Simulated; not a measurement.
# Bands, cutoff and cost in G0W0 for BaSrYSbO6 (F-43m), part 2 of 2

Aim: see how the G0W0 gap of BaSrYSbO6 (F-43m) on PBE moves with empty bands and screening cutoff, and what each rung costs.

G0W0 on PBE, plane waves, PAW; PAW set soft_1. Known limits of the many-body steps: not at the basis limit; no spin-orbit coupling; coarse k mesh.

So far. Step 4 (831 empty bands, screening to 180 eV): Against the run with 4×4×4 mesh, 386 empty bands, screening to 108 eV, PAW set soft_1 files, the gap moves by +0.04 eV.

## (5) Changing the k mesh: 2×2×2 mesh, 386 empty bands, screening to 108 eV, PAW set soft_1 files

A second mesh at equal bands and cutoff isolates the sampling error. Bands and cutoff differ from the step before, so it is read against an earlier run that matches them.

File input.yaml:

```yaml
crystal:
  lattice:
    - [0.0, 4.23260211, 4.23260211]
    - [4.23260211, 0.0, 4.23260211]
    - [4.23260211, 4.23260211, 0.0]
  atoms:
    - { symbol: Ba, position: [0.25, 0.25, 0.25] }
    - { symbol: Sr, position: [0.75, 0.75, 0.75] }
    - { symbol: "Y", position: [0.5, 0.5, 0.5] }
    - { symbol: Sb, position: [0.0, 0.0, 0.0] }
    - { symbol: O, position: [0.76308336, 0.23691664, 0.23691664] }
    - { symbol: O, position: [0.23691664, 0.76308336, 0.76308336] }
    - { symbol: O, position: [0.76308336, 0.76308336, 0.23691664] }
    - { symbol: O, position: [0.23691664, 0.23691664, 0.76308336] }
    - { symbol: O, position: [0.23691664, 0.76308336, 0.23691664] }
    - { symbol: O, position: [0.76308336, 0.23691664, 0.76308336] }
kpoints:
  mp_grid: { grid: [2, 2, 2] }
hamiltonian:
  xc: pbe
  pseudopotentials: { kind: paw, paw: { folder: soft_1 } }
scf:
  occupations: { method: fixed }
gw:
  n_empty_bands: 386
  ecut_chi: 108
  qp_bands: [v3, c3]
  qp_kpoints: band_edges
  screening: { model: contour_deformation }
```

Run with:

```
dft run input.yaml --threads 2 --pin off --max-ram 92160MiB --backend cuda --events-out ev --progress --plain --runs-dir out --devices 1 --max-vram 13GiB
```

Numbers of over 12 decimals in the logs are rounded to 6 here.

What it wrote:

```text
GPUs: using 1 of 1 available (devices: 1).
[...]
GPU FFT provider: cuFFT
GPU libraries: cuBLAS 13.8.2, cuFFT 12.4.0, cuSOLVER 12.3.4
Crystal: 10 atoms, lattice volume = 151.653 Å³
Basis set: ecut = 420 eV, 2975 PW (Γ)
Bands: 51, of which v1, the nominal top of the filled ones, is band 41 counted from 1 (40 counted from 0)
Symmetry: 24 space group operations
[...]
k-points: 3 of 8
[...]
1    40      8.4203   -25.6060     4.7141   -20.2076  0.7528     7.7296     7.7361  root
[...]
2    41      8.8058   -25.8304     4.8171   -20.3534  0.7514     8.1399     8.1459  root
     2    42     12.8256   -14.8524    -3.9493   -20.1595  0.8028    14.1999    14.1834  root
     2    43     14.9686    -9.2063    -4.7420   -15.0814  0.8060    16.1174    16.1016  root
     2    44     15.1645    -8.6284    -4.1507   -13.8418  0.8123    16.2401    16.2272  root
[key lines of the parts left out:]
SCF converged after 9 iterations
Free energy (F): -23243.166049 eV
Fermi energy:    8.859214 eV
```

It took 9.5 s on 1 × NVIDIA H100 80GB HBM3 (shared by 6 runs) with 2 threads of AMD EPYC 7R13 (Zen 3), shared host; peak memory 1.2 GiB; 8.6 s of CPU time.

This step gave:

```
bands summed                                 : 427
RPA ε∞ on this mesh (eigenvalues)            : 4.351, 4.351, 4.351
plane waves in the screening matrix          : 387
G0W0 gap on the mesh                         : 5.178 eV
k of the valence top                         : 0, 0, 0
k of the conduction bottom                   : 0, 0, 0
starting gap on the mesh                     : 3.552 eV
least direct G0W0 gap on the computed points : 5.178 eV
```

Against the run with 4×4×4 mesh, 386 empty bands, screening to 108 eV, PAW set soft_1 files, the gap moves by −0.03 eV.

## (6) Changing the frequency model: 4×4×4 mesh, 831 empty bands, screening to 180 eV, plasmon pole, PAW set soft_1 files

A plasmon pole stands in for the full frequency dependence of the screening; this run shows what that costs in accuracy. Bands and cutoff differ from the step before, so it is read against an earlier run that matches them.

Changes to input.yaml since step 5:

```diff
@@ -17,3 +17,3 @@
 kpoints:
-  mp_grid: { grid: [2, 2, 2] }
+  mp_grid: { grid: [4, 4, 4] }
 hamiltonian:
@@ -24,6 +24,6 @@
 gw:
-  n_empty_bands: 386
-  ecut_chi: 108
+  n_empty_bands: 831
+  ecut_chi: 180.0
   qp_bands: [v3, c3]
   qp_kpoints: band_edges
-  screening: { model: contour_deformation }
+  screening: { model: godby_needs }
```

What it wrote:

```text
GPUs: using 1 of 1 available (devices: 1).
[...]
GPU FFT provider: cuFFT
GPU libraries: cuBLAS 13.8.2, cuFFT 12.4.0, cuSOLVER 12.3.4
Crystal: 10 atoms, lattice volume = 151.653 Å³
Basis set: ecut = 420 eV, 2975 PW (Γ)
Bands: 51, of which v1, the nominal top of the filled ones, is band 41 counted from 1 (40 counted from 0)
Symmetry: 24 space group operations
[...]
k-points: 8 of 64 (time reversal used)
[...]
1    40      8.5543   -25.3780     4.5447   -19.9804  0.7761     7.6969     7.7014  root
[...]
7    41      8.4428   -25.2901     4.5391   -19.8771  0.7764     7.5642     7.5689  root
     7    42     13.2605   -15.6608    -3.9299   -20.8527  0.8131    14.5281    14.5225  root
     7    43     15.0683    -9.6240    -4.8389   -15.6250  0.8306    16.2372    16.2304  root
     7    44     15.1449    -9.7791    -4.7771   -15.6823  0.8290    16.2772    16.2710  root
[key lines of the parts left out:]
SCF converged after 9 iterations
Free energy (F): -23243.343933 eV
Fermi energy:    8.825225 eV
```

It took 76 s on 1 × NVIDIA H100 80GB HBM3 (shared by 6 runs) with 2 threads; peak memory 5.7 GiB.

Numbers from this step:

| Property | Result |
| --- | --- |
| bands summed | 872 |
| plasmon-pole fit frequency | 27.30 eV |
| RPA ε∞ on this mesh (eigenvalues) | 3.935, 3.935, 3.935 |
| plane waves in the screening matrix | 869 |
| G0W0 gap on the mesh | 5.243 eV |
| k of the valence top | 0, 0, 0 |
| k of the conduction bottom | 0, 0, 0 |
| starting gap on the mesh | 3.569 eV |
| least direct G0W0 gap on the computed points | 5.243 eV |

Against the run with 4×4×4 mesh, 831 empty bands, screening to 180 eV, PAW set soft_1 files, the gap moves by −0.009 eV.

## (7) Changing the files and raising the bands: 4×4×4 mesh, 1232 empty bands, screening to 234 eV, hard PAW files

Other atomic data (hard PAW) test the pseudisation: the cutoff goes from 420 to 930 eV and the valence electrons from 82 to 88, which opens shells that were frozen. Bands and screening cutoff change too, so the step is no clean test of the files.

This step: G0W0 on PBE, plane waves, PAW.

Changes to input.yaml since step 6:

```diff
@@ -20,3 +20,3 @@
   xc: pbe
-  pseudopotentials: { kind: paw, paw: { folder: soft_1 } }
+  pseudopotentials: { kind: paw, source: dft }
 scf:
@@ -24,6 +24,6 @@
 gw:
-  n_empty_bands: 831
-  ecut_chi: 180.0
+  n_empty_bands: 1232
+  ecut_chi: 234.0
   qp_bands: [v3, c3]
   qp_kpoints: band_edges
-  screening: { model: godby_needs }
+  screening: { model: contour_deformation }
```

What it wrote:

```text
GPUs: using 1 of 1 available (devices: 1).
[...]
GPU FFT provider: cuFFT
GPU libraries: cuBLAS 13.8.2, cuFFT 12.4.0, cuSOLVER 12.3.4
Crystal: 10 atoms, lattice volume = 151.653 Å³
Basis set: ecut = 930 eV, 9841 PW (Γ)
Bands: 54, of which v1, the nominal top of the filled ones, is band 44 counted from 1 (43 counted from 0)
Symmetry: 24 space group operations
[...]
k-points: 8 of 64 (time reversal used)
[...]
1    43      8.9109   -25.3766     4.2871   -19.9766  0.7487     7.7808     7.7981  root
[...]
7    44      8.7990   -25.2877     4.2886   -19.8724  0.7484     7.6543     7.6724  root
     7    45     13.6186   -15.6535    -4.2153   -20.8471  0.7960    14.6042    14.5969  root
     7    46     15.4217    -9.6210    -5.0166   -15.6211  0.8047    16.4162    16.4052  root
     7    47     15.4980    -9.7750    -4.9669   -15.6781  0.8030    16.4442    16.4342  root
[key lines of the parts left out:]
SCF converged after 9 iterations
Free energy (F): -26003.133937 eV
Fermi energy:    9.182288 eV
```

Wall time 2.3 min (1 × NVIDIA H100 80GB HBM3 (shared by 6 runs) with 2 threads); peak memory 5.9 GiB; 3.4 min of CPU time.

Numbers from this step:

- bands summed: 1276
- RPA ε∞ on this mesh (eigenvalues): 3.928, 3.928, 3.928
- plane waves in the screening matrix: 1243
- G0W0 gap on the mesh: 5.348 eV
- k of the valence top: 0, 0, 0
- k of the conduction bottom: 0, 0, 0
- starting gap on the mesh: 3.573 eV
- least direct G0W0 gap on the computed points: 5.348 eV

Against the run with 4×4×4 mesh, 831 empty bands, screening to 180 eV, PAW set soft_1 files, the gap moves by +0.10 eV.

## (8) Side by side

Times are wall times on 1 × NVIDIA H100 80GB HBM3 (shared by 6 runs) with 2 threads of AMD EPYC 7R13 (Zen 3), shared host, good to a factor of about two.

```tsv
mesh	files	frequency	bands summed	cutoff (eV)	start (eV)	G0W0 (eV)	time	host memory (GiB)
4×4×4	PAW set soft_1	contour deformation	177	54	3.569	5.220	13 s	1.2
4×4×4	PAW set soft_1	contour deformation	427	108	3.569	5.208	28 s	1.6
4×4×4	PAW set soft_1	contour deformation	872	180	3.569	5.252	79 s	2.6
2×2×2	PAW set soft_1	contour deformation	427	108	3.552	5.178	9.5 s	1.2
4×4×4	PAW set soft_1	plasmon pole	872	180	3.569	5.243	76 s	5.7
4×4×4	hard PAW	contour deformation	1276	234	3.573	5.348	2.3 min	5.9
```

The parts of the quasiparticle energy at the two band edges (eV; QP = start + Σx + Σc − Vxc):

```tsv
run	edge	start	Σx	Σc	Vxc	Z	QP
177 bands	valence top	8.83	-25.91	5.00	-20.52	0.76	8.42
177 bands	conduction bottom	12.39	-12.33	-3.40	-16.98	0.83	13.64
427 bands	valence top	8.83	-25.91	4.74	-20.52	0.75	8.17
427 bands	conduction bottom	12.39	-12.33	-3.66	-16.98	0.82	13.38
872 bands	valence top	8.83	-25.91	4.50	-20.52	0.75	7.93
872 bands	conduction bottom	12.39	-12.33	-3.86	-16.98	0.82	13.18
```

## (9) Outcome

* 177 bands, 54 eV: 5.220 eV
* 427 bands, 108 eV: 5.208 eV
* 872 bands, 180 eV: 5.252 eV
* mesh and start: 4×4×4, PBE

From 177 to 872 bands the gap moves by +0.03 eV while the time grows 6.2-fold. Σc changes by −0.49 eV at the valence top and −0.46 eV at the conduction bottom, so the levels themselves move more than the gap between them. The gap turns back along the series, so no limit is drawn from it. On the 2×2×2 mesh in place of 4×4×4 the gap differs by −0.03 eV, of which −0.02 eV is already in the start. The plasmon-pole model gives −0.01 eV against contour deformation, 1 % of the correction, and saved no time in this program. With hard PAW files and 1276 bands the gap is 5.35 eV. The many-body steps are scalar-relativistic: spin-orbit coupling is not in them.

[Paths, hosts, dates, memory and timing lines, banners, echoed tables and standing remarks are left out of the program output.]

[Logs are printed without paths, hosts, clocks, repeated set-up lines and the standing remarks that a program may print on its own settings, such as how far it seeks lower states.]

[Runs of the session that timed out or met a known fault of the program may be left out.]

[Cells called generated may have been cut or substituted from an entry of the Crystallography Open Database or the Materials Project.]

[Hosts, paths, dates, database ids (printed as entryN), source tags and the programs' standing remarks are cut or masked in the printed files.]
